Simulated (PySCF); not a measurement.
Gas-phase reaction: ZrCl₂(OH)₂ + ZrCl₄ + 2 HCl = 2 ZrCl₄.H₂O

Energies from PySCF, thermal terms from the rigid-rotor harmonic-oscillator model, ideal gas at 1 bar. † marks an energy on the PBE0/def2-TZVP geometry and frequencies; other levels use their own. MP2 and CCSD(T) freeze the core. All species are closed-shell singlets. B3LYP is the form with VWN-RPA correlation. Zr: scalar-relativistic def2 core potential, no spin-orbit coupling. Adducts (ZrCl₄.H₂O) have no counterpoise correction, and HF, PBE, BLYP, B3LYP and PBE0 lack dispersion. ZrCl₂(OH)₂, ZrCl₄.H₂O: computed as isolated molecules; such fragments, hydroxides, amides, oligomers or adducts are transient or little studied in the gas. MP2 isn't extrapolated to the basis-set limit; its ΔH°(298 K) is -171.9 kJ in def2-SVP and -168.4 kJ in def2-TZVPP. CCSD(T) isn't extrapolated to the basis-set limit. The harmonic model lacks anharmonicity and excited electronic states, which grow with temperature; levels with a mode under 35 cm⁻¹ are left out. Soft modes under 120 cm⁻¹ make the harmonic entropy rough for ZrCl₂(OH)₂, ZrCl₄, ZrCl₄.H₂O.

ΔH° and ΔS° at 298 K: B3LYP/def2-TZVP† -111 kJ, -249 J/K; CCSD(T)/def2-SVP† -165 kJ, -249 J/K; MP2/def2-TZVPP† -168 kJ, -249 J/K; PBE/def2-SVP -170 kJ, -246 J/K; PBE0/def2-SVP† -178 kJ, -249 J/K.

Problem. With the heat capacities included, give log10 K (1 bar) at 500, 1000, 1200, 1400, 2500 K from B3LYP/def2-TZVP†, CCSD(T)/def2-SVP†, MP2/def2-TZVPP†, PBE/def2-SVP, PBE0/def2-SVP†.

Solution. 
| T (K) | B3LYP/def2-TZVP† | CCSD(T)/def2-SVP† | MP2/def2-TZVPP† | PBE/def2-SVP | PBE0/def2-SVP† |
|---|---|---|---|---|---|
| 500 | -1.4 | 4.3 | 4.6 | 4.9 | 5.6 |
| 1000 | -6.9 | -4.1 | -3.9 | -3.7 | -3.4 |
| 1200 | -7.8 | -5.5 | -5.3 | -5.1 | -4.9 |
| 1400 | -8.4 | -6.4 | -6.3 | -6.1 | -5.9 |
| 2500 | -9.8 | -8.7 | -8.6 | -8.4 | -8.4 |
